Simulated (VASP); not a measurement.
# How k-mesh and smearing change a VASP run on NbCd3

Aim: find what the k-mesh and smearing change for NbCd3, and what they cost. The atoms are off their equilibrium sites, so that forces can be compared too. The series runs use PBEsol. The k-mesh tried: 2 2 2; 3 3 3; 4 4 4; 5 5 5; 6 6 6; 8 8 8; 10 10 10. The smearing tried: ISMEAR = 0, SIGMA = 0.01; ISMEAR = 0, SIGMA = 0.05; ISMEAR = 0, SIGMA = 0.1; ISMEAR = 0, SIGMA = 0.2; ISMEAR = 0, SIGMA = 0.5; ISMEAR = 1, SIGMA = 0.01; ISMEAR = 1, SIGMA = 0.05; ISMEAR = 1, SIGMA = 0.1; ISMEAR = 1, SIGMA = 0.2; ISMEAR = 1, SIGMA = 0.5; ISMEAR = -5. The atoms of the start are displaced at random from the sites of a Pm-3m cell.

Method: PBEsol; plane waves and PAW (Nb_sv, Cd), in VASP 6.6.1.

Report form: the programs' logs are mostly left out.

**1. The starting structure**

Symmetry: P1, No. 1, triclinic system. Conventional cell: a = 4.215 Å, b = 4.215 Å, c = 4.215 Å, α = 90.00°, β = 90.00°, γ = 90.00°. Nb has 12 Cd at 2.88 to 3.08 Å nearest. Nearest to Cd lie 4 Nb at 2.91 to 3.05 Å and 8 Cd at 2.91 to 3.05 Å. Nearest to Cd lie 4 Nb at 2.88 to 3.08 Å and 8 Cd at 2.92 to 3.04 Å. Nearest to Cd lie 8 Cd at 2.91 to 3.05 Å and 4 Nb at 2.97 to 2.99 Å. Farther neighbours are not listed.

As a file:

```cif
data_structure
_symmetry_space_group_name_H-M 'P1'
_symmetry_Int_Tables_number 1
_cell_length_a 4.2150
_cell_length_b 4.2150
_cell_length_c 4.2150
_cell_angle_alpha 90.000
_cell_angle_beta 90.000
_cell_angle_gamma 90.000
_cell_volume 74.88
loop_
_atom_site_label
_atom_site_type_symbol
_atom_site_symmetry_multiplicity
_atom_site_Wyckoff_symbol
_atom_site_fract_x
_atom_site_fract_y
_atom_site_fract_z
_atom_site_occupancy
Nb1 Nb 1 a 0.00919 0.99638 0.98110 1
Cd1 Cd 1 a 0.99183 0.50291 0.49874 1
Cd2 Cd 1 a 0.50175 0.99767 0.50851 1
Cd3 Cd 1 a 0.50896 0.49244 0.99268 1
```

**2. K-mesh: 2 2 2**

The sum over the zone converges with the mesh, fast for insulators and slowly for metals. PBEsol restores the gradient expansion of exchange and is tuned for the cells of solids.

INCAR reads:

```
SYSTEM = NbCd3
PREC = Accurate
ENCUT = 400
EDIFF = 1E-06
NELM = 100
ISMEAR = -1
SIGMA = 0.05
LREAL = .FALSE.
ALGO = Normal
GGA = PS
NBANDS = 30
LASPH = .TRUE.
LORBIT = 11
LWAVE = .FALSE.
LCHARG = .FALSE.
NCORE = 4
ISIF = 2
```

POSCAR reads:

```
NbCd3
1.0
    4.2150000000      0.0000000000      0.0000000000
    0.0000000000      4.2150000000      0.0000000000
    0.0000000000      0.0000000000      4.2150000000
Nb Cd
1 3
Direct
    0.0091940000     -0.0036150000     -0.0189030000
   -0.0081650000      0.5029060000      0.4987420000
    0.5017500000     -0.0023330000      0.5085070000
    0.5089570000      0.4924370000     -0.0073160000
```

KPOINTS reads:

```
Automatic mesh
0
Gamma
2 2 2
0 0 0
```

The projector-augmented-wave data sets are Nb_sv and Cd (PBE family, release 64).

On the command line:

```console
mpirun -np 4 vasp_std
```

The job ended after 2.6 s (4 MPI ranks of Intel Xeon 6975P-C (Granite Rapids), shared host; peak memory 0.42 GiB; 8.1 s of CPU time).

This run has no spin polarisation. Its electron count is odd, so without a moment it is a metal by construction. The PAW data sets were made with PBE, which is usual practice but a small mismatch for other functionals.

This step gave:

```yaml
electronic_steps: 13
electrons: 49
bands: 30
irreducible_k_points: 8
symmetry_operations: 1
free_energy_toten: -14.11 eV
energy_at_zero_smearing: -14.09 eV
fermi_energy: 5.261 eV
pressure: 1.119 GPa
metallic: yes
```

The series starts at -3.5237 eV an atom and 1.12 GPa, after 13 cycles in 2.6 s.

**3. K-mesh: 3 3 3**

Edit INCAR of step 2 so:

```diff
@@ -15,3 +15,4 @@
 LCHARG = .FALSE.
-NCORE = 4
+KPAR = 2
+NCORE = 2
 ISIF = 2
```

POSCAR is that of step 2.

KPOINTS reads:

```
Automatic mesh
0
Gamma
3 3 3
0 0 0
```

On the command line:

```console
mpirun -np 4 vasp_std
```

It took 3.6 s on 4 MPI ranks; peak memory 0.54 GiB.

Against the run before the energy moves by +31.47 meV an atom and the pressure by +0.47 GPa, after 12 cycles in 3.6 s.

**4. K-mesh: 4 4 4**

Edit INCAR of step 3 so:

```diff
@@ -15,4 +15,3 @@
 LCHARG = .FALSE.
-KPAR = 2
-NCORE = 2
+KPAR = 4
 ISIF = 2
```

POSCAR is that of step 3.

KPOINTS reads:

```
Automatic mesh
0
Gamma
4 4 4
0 0 0
```

On the command line:

```console
mpirun -np 4 vasp_std
```

Wall time 7.2 s (4 MPI ranks); peak memory 0.7 GiB.

Against the run before the energy moves by -21.83 meV an atom and the pressure by -0.18 GPa, after 13 cycles in 7.2 s.

**5. K-mesh: 5 5 5**

INCAR is that of step 4.

POSCAR is that of step 4.

KPOINTS reads:

```
Automatic mesh
0
Gamma
5 5 5
0 0 0
```

On the command line:

```console
mpirun -np 4 vasp_std
```

The job ended after 11 s (4 MPI ranks; peak memory 0.82 GiB).

Against the run before the energy moves by +8.02 meV an atom and the pressure by +0.17 GPa, after 13 cycles in 11 s.

**6. K-mesh: 6 6 6**

INCAR is that of step 5.

POSCAR is that of step 5.

KPOINTS reads:

```
Automatic mesh
0
Gamma
6 6 6
0 0 0
```

On the command line:

```console
mpirun -np 4 vasp_std
```

The job ended after 17 s (4 MPI ranks; peak memory 1 GiB; 55 s of CPU time).

Against the run before the energy moves by -3.64 meV an atom and the pressure by -0.09 GPa, after 12 cycles in 17 s.

**7. K-mesh: 8 8 8**

INCAR is that of step 6.

POSCAR is that of step 6.

KPOINTS reads:

```
Automatic mesh
0
Gamma
8 8 8
0 0 0
```

On the command line:

```console
mpirun -np 4 vasp_std
```

It took 36 s on 4 MPI ranks; peak memory 1.7 GiB; 2 min of CPU time.

Against the run before the energy moves by -4.76 meV an atom and the pressure by -0.03 GPa, after 12 cycles in 36 s.

**8. K-mesh: 10 10 10**

INCAR is that of step 7.

POSCAR is that of step 7.

KPOINTS reads:

```
Automatic mesh
0
Gamma
10 10 10
0 0 0
```

On the command line:

```console
mpirun -np 4 vasp_std
```

Wall time 63 s (4 MPI ranks); peak memory 2.7 GiB; 3.8 min of CPU time.

Against the run before the energy moves by -1.25 meV an atom and the pressure by -0.01 GPa, after 12 cycles in 63 s.

**9. The k-mesh series as a table**

This step: convergence of PBEsol results with the mesh; plane waves and PAW (VASP 6.6.1).

Derived from the runs above.

Differences are taken from the run with 10 10 10. Results of the series, by row:

```tsv
setting	status	energy less the reference (meV/atom)	pressure (GPa)	largest force difference (meV/Å)	SCF cycles	wall time (s)
2 2 2	converged	-8.014	1.119	37.34	13	2.6
3 3 3	converged	23.45	1.591	32.75	12	3.6
4 4 4	converged	1.626	1.413	12.56	13	7.2
5 5 5	converged	9.644	1.585	8.436	13	10.8
6 6 6	converged	6.003	1.49	3.355	12	16.8
8 8 8	converged	1.245	1.457	2.34	12	36
10 10 10	converged	0	1.447	0	12	63
```

**10. Smearing: ISMEAR = 0, SIGMA = 0.01**

This step: PBEsol; plane waves and PAW (Nb_sv, Cd) (VASP 6.6.1).

Smearing steadies the sum over the Fermi surface at the price of an entropy term.

Edit INCAR of step 8 so:

```diff
@@ -5,4 +5,4 @@
 NELM = 100
-ISMEAR = -1
-SIGMA = 0.05
+ISMEAR = 0
+SIGMA = 0.01
 LREAL = .FALSE.
```

POSCAR is that of step 8.

KPOINTS reads:

```
Automatic mesh
0
Gamma
5 5 5
0 0 0
```

On the command line:

```console
mpirun -np 4 vasp_std
```

Wall time 10 s (4 MPI ranks); peak memory 0.84 GiB.

The k-mesh is coarse for a metal.

This step gave:

```yaml
electronic_steps: 13
irreducible_k_points: 63
free_energy_toten: -14.02 eV
energy_at_zero_smearing: -14.02 eV
fermi_energy: 4.907 eV
pressure: 1.561 GPa
```

The series starts at -3.5038 eV an atom and 1.56 GPa, after 13 cycles in 10 s. The entropy term T·S comes to 0.31 meV an atom in size.

**11. Smearing: ISMEAR = 0, SIGMA = 0.05**

Edit INCAR of step 10 so:

```diff
@@ -6,3 +6,3 @@
 ISMEAR = 0
-SIGMA = 0.01
+SIGMA = 0.05
 LREAL = .FALSE.
```

POSCAR is that of step 10.

KPOINTS is that of step 10.

On the command line:

```console
mpirun -np 4 vasp_std
```

Run time: 9.8 s. Hardware: 4 MPI ranks; peak memory 0.82 GiB.

Against the run before the energy at zero width moves by -0.62 meV an atom and the pressure by +0.01 GPa, after 13 cycles in 9.8 s. The entropy term T·S comes to 2.51 meV an atom in size.

**12. Smearing: ISMEAR = 0, SIGMA = 0.1**

Edit INCAR of step 11 so:

```diff
@@ -6,3 +6,3 @@
 ISMEAR = 0
-SIGMA = 0.05
+SIGMA = 0.1
 LREAL = .FALSE.
```

POSCAR is that of step 11.

KPOINTS is that of step 11.

On the command line:

```console
mpirun -np 4 vasp_std
```

It took 9.4 s on 4 MPI ranks; peak memory 0.82 GiB; 36 s of CPU time.

Against the run before the energy at zero width moves by -1.09 meV an atom and the pressure by +0.01 GPa, after 13 cycles in 9.4 s. The entropy term T·S comes to 5.71 meV an atom in size.

**13. Smearing: ISMEAR = 0, SIGMA = 0.2**

Edit INCAR of step 12 so:

```diff
@@ -6,3 +6,3 @@
 ISMEAR = 0
-SIGMA = 0.1
+SIGMA = 0.2
 LREAL = .FALSE.
```

POSCAR is that of step 12.

KPOINTS is that of step 12.

On the command line:

```console
mpirun -np 4 vasp_std
```

It took 9.6 s on 4 MPI ranks; peak memory 0.82 GiB; 36 s of CPU time.

Against the run before the energy at zero width moves by -2.29 meV an atom and the pressure by +0.03 GPa, after 13 cycles in 9.6 s. The entropy term T·S comes to 13.81 meV an atom in size.

**14. Smearing: ISMEAR = 0, SIGMA = 0.5**

Edit INCAR of step 13 so:

```diff
@@ -6,3 +6,3 @@
 ISMEAR = 0
-SIGMA = 0.2
+SIGMA = 0.5
 LREAL = .FALSE.
```

POSCAR is that of step 13.

KPOINTS is that of step 13.

On the command line:

```console
mpirun -np 4 vasp_std
```

Elapsed: 9 s, on 4 MPI ranks; peak memory 0.83 GiB; 34 s of CPU time.

Against the run before the energy at zero width moves by -4.18 meV an atom and the pressure by +0.19 GPa, after 12 cycles in 9 s. The entropy term T·S comes to 58.95 meV an atom in size.

**15. Smearing: ISMEAR = 1, SIGMA = 0.01**

Edit INCAR of step 14 so:

```diff
@@ -5,4 +5,4 @@
 NELM = 100
-ISMEAR = 0
-SIGMA = 0.5
+ISMEAR = 1
+SIGMA = 0.01
 LREAL = .FALSE.
```

POSCAR is that of step 14.

KPOINTS is that of step 14.

On the command line:

```console
mpirun -np 4 vasp_std
```

Elapsed: 10 s, on 4 MPI ranks; peak memory 0.82 GiB; 38 s of CPU time.

Against the first of the series the energy at zero width moves by +0.04 meV an atom while the pressure stays within 0.01 GPa, after 14 cycles in 10 s. The entropy term T·S comes to 0.10 meV an atom in size.

**16. Smearing: ISMEAR = 1, SIGMA = 0.05**

Edit INCAR of step 15 so:

```diff
@@ -6,3 +6,3 @@
 ISMEAR = 1
-SIGMA = 0.01
+SIGMA = 0.05
 LREAL = .FALSE.
```

POSCAR is that of step 15.

KPOINTS is that of step 15.

On the command line:

```console
mpirun -np 4 vasp_std
```

The job ended after 9.4 s (4 MPI ranks; peak memory 0.82 GiB).

Against the run before the energy at zero width moves by -0.30 meV an atom while the pressure stays within 0.01 GPa, after 13 cycles in 9.4 s. The entropy term T·S comes to 1.00 meV an atom in size.

**17. Smearing: ISMEAR = 1, SIGMA = 0.1**

Edit INCAR of step 16 so:

```diff
@@ -6,3 +6,3 @@
 ISMEAR = 1
-SIGMA = 0.05
+SIGMA = 0.1
 LREAL = .FALSE.
```

POSCAR is that of step 16.

KPOINTS is that of step 16.

On the command line:

```console
mpirun -np 4 vasp_std
```

It took 9.4 s on 4 MPI ranks; peak memory 0.82 GiB.

Against the run before the energy at zero width moves by -0.74 meV an atom and the pressure by -0.01 GPa, after 13 cycles in 9.4 s. The entropy term T·S comes to 1.79 meV an atom in size.

**18. Smearing: ISMEAR = 1, SIGMA = 0.2**

Edit INCAR of step 17 so:

```diff
@@ -6,3 +6,3 @@
 ISMEAR = 1
-SIGMA = 0.1
+SIGMA = 0.2
 LREAL = .FALSE.
```

POSCAR is that of step 17.

KPOINTS is that of step 17.

On the command line:

```console
mpirun -np 4 vasp_std
```

Wall time 9.4 s (4 MPI ranks); peak memory 0.83 GiB; 36 s of CPU time.

Against the run before the energy at zero width moves by -1.19 meV an atom while the pressure stays within 0.01 GPa, after 13 cycles in 9.4 s. The entropy term T·S comes to 3.12 meV an atom in size.

**19. Smearing: ISMEAR = 1, SIGMA = 0.5**

Edit INCAR of step 18 so:

```diff
@@ -6,3 +6,3 @@
 ISMEAR = 1
-SIGMA = 0.2
+SIGMA = 0.5
 LREAL = .FALSE.
```

POSCAR is that of step 18.

KPOINTS is that of step 18.

On the command line:

```console
mpirun -np 4 vasp_std
```

Wall time 9.4 s (4 MPI ranks); peak memory 0.81 GiB.

Against the run before the energy at zero width moves by -4.19 meV an atom and the pressure by -0.09 GPa, after 12 cycles in 9.4 s. The entropy term T·S comes to 3.37 meV an atom in size.

**20. Smearing: ISMEAR = -5**

Edit INCAR of step 19 so:

```diff
@@ -5,4 +5,4 @@
 NELM = 100
-ISMEAR = 1
-SIGMA = 0.5
+ISMEAR = -5
+SIGMA = 0.05
 LREAL = .FALSE.
```

POSCAR is that of step 19.

KPOINTS is that of step 19.

On the command line:

```console
mpirun -np 4 vasp_std
```

The job ended after 10 s (4 MPI ranks; peak memory 0.84 GiB).

With tetrahedra the forces and stress of a metal are not exact derivatives of the energy.

Against the first of the series the energy at zero width moves by -6.73 meV an atom and the pressure by -0.13 GPa, after 13 cycles in 10 s.

**21. The smearing series as a table**

This step: convergence of PBEsol results with the smearing; plane waves and PAW (VASP 6.6.1).

This step runs nothing: it gathers the runs above.

One cell and one 5×5×5 mesh. Free energy against width, by row:

```tsv
Gaussian width σ (eV)	free energy less that at the narrowest width (meV/atom)
0.01	0
0.05	-1.72
0.1	-4.41
0.2	-10.75
0.5	-37.5
```

Differences are taken from the run with ISMEAR = 0, SIGMA = 0.01. Results of the series, by row:

```tsv
setting	status	energy less the reference (meV/atom)	pressure (GPa)	largest force difference (meV/Å)	SCF cycles	wall time (s)
ISMEAR = 0, SIGMA = 0.01	converged	0	1.561	0	13	10.2
ISMEAR = 0, SIGMA = 0.05	converged	-0.6189	1.569	12.08	13	9.8
ISMEAR = 0, SIGMA = 0.1	converged	-1.708	1.575	17.52	13	9.4
ISMEAR = 0, SIGMA = 0.2	converged	-4	1.607	20.5	13	9.6
ISMEAR = 0, SIGMA = 0.5	converged	-8.184	1.792	23	12	9
ISMEAR = 1, SIGMA = 0.01	converged	0.04051	1.563	3.376	14	10
ISMEAR = 1, SIGMA = 0.05	converged	-0.2584	1.566	7.613	13	9.4
ISMEAR = 1, SIGMA = 0.1	converged	-0.9935	1.554	14.58	13	9.4
ISMEAR = 1, SIGMA = 0.2	converged	-2.188	1.556	19.09	13	9.4
ISMEAR = 1, SIGMA = 0.5	converged	-6.375	1.464	20.72	12	9.4
ISMEAR = -5	converged	-6.727	1.433	15.5	13	10
```

**22. Outcome**

- k-mesh from which the energy stays within 10 meV/atom of the reference: 4 4 4
- k-mesh from which the energy stays within 1 meV/atom of the reference: none before the reference itself
- k-mesh from which the pressure stays within 0.2 GPa of the reference: 3 3 3
- spread of the pressure over the k-mesh: 0.471 GPa
- spread of the energy over the k-mesh: 31.5 meV/atom
- spread of the pressure over the smearing: 0.359 GPa
- spread of the energy over the smearing: 8.22 meV/atom

**Reading.** No run before the reference (10 10 10) settles within 1 meV an atom of it; the nearest step is off by +1.2 meV an atom, +0.01 GPa, 2.3 meV/Å in forces. The pressure holds within 0.2 GPa from 3 3 3 on. The energy swings above and below the reference, since the sum over k-points is not variational. A metal's Fermi surface slows this convergence. The usual rule keeps the entropy term T·S under 1 meV an atom, which holds up to a width of 0.01 eV for Gaussian and 0.01 eV for first-order Methfessel-Paxton. That rule is made for Methfessel-Paxton; with the other schemes the zero-width estimate is the energy to use. Farthest in energy from the narrowest smearing lies ISMEAR = 0, SIGMA = 0.5 (-8.2 meV an atom, +0.23 GPa, 23.0 meV/Å in forces). On a fixed mesh a narrow width is not the exact answer for a metal: it samples the Fermi surface more noisily. Differences are taken from the run with 10 10 10, which is itself not the exact limit.

[Lines on the potential files, build, host, timing and source positions are cut from VASP's logs without a mark.]

[Logs are printed without paths, hosts, clocks, repeated set-up lines and the standing remarks that a program may print on its own settings, such as how far it seeks lower states.]

[Hosts, paths, dates, database ids (printed as entryN), source tags and the programs' standing remarks are cut or masked in the printed files.]

[A measured line is paired with the nearest computed mode of its activity, which favours agreement.]

[In band tables of VASP the shares of atoms and orbitals are scaled to a sum of 1 inside the atoms' spheres.]
